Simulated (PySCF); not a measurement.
Gas-phase reaction: SnCl₄ + SnH₂ + 2 H = 2 SnH₂Cl₂

Energies from PySCF (xtb for GFN2), thermal terms from the rigid-rotor harmonic-oscillator model, ideal gas at 1 bar. † marks an energy on the PBE0/def2-TZVP geometry and frequencies; other levels use their own. MP2 and CCSD(T) freeze the core. Open shells (unrestricted): H (multiplicity 2); the rest are closed-shell singlets. GFN2 has no spin-polarisation term. B3LYP is the form with VWN-RPA correlation. Sn: scalar-relativistic def2 core potential, no spin-orbit coupling. SnH₂, SnH₂Cl₂: computed as isolated molecules; such fragments, hydroxides, amides, oligomers or adducts are transient or little studied in the gas. MP2 isn't extrapolated to the basis-set limit; its ΔH°(298 K) is -496.7 kJ in def2-SVP and -514.0 kJ in def2-TZVPP. CCSD(T) isn't extrapolated to the basis-set limit; its ΔH°(298 K) is -509.6 kJ in def2-SVP and -538.5 kJ in def2-TZVPP. The harmonic model lacks anharmonicity and excited electronic states, which grow with temperature; levels with a mode under 35 cm⁻¹ are left out. Soft modes under 120 cm⁻¹ make the harmonic entropy rough for SnCl₄, SnH₂Cl₂.

```tsv
level	ΔE electronic, kJ	ΔH°(298 K), kJ	ΔS°(298 K), J/K	ΔG°(1800 K), kJ
B3LYP/def2-TZVP†	-562	-530	-198	-149
CCSD(T)/def2-SVP†	-542	-510	-198	-129
CCSD(T)/def2-TZVPP†	-571	-539	-198	-158
GFN2-xTB	-515	-493	-200	-117
MP2/def2-SVP†	-529	-497	-198	-116
PBE/def2-TZVP†	-546	-513	-198	-132
PBE0/def2-QZVP†	-562	-530	-198	-149
PBE0/def2-TZVP	-560	-527	-198	-146
ωB97X-V/def2-TZVP†	-580	-547	-198	-166
```
ΔH° is lowest at ωB97X-V/def2-TZVP† and highest at GFN2-xTB. No reference value is set beside these.
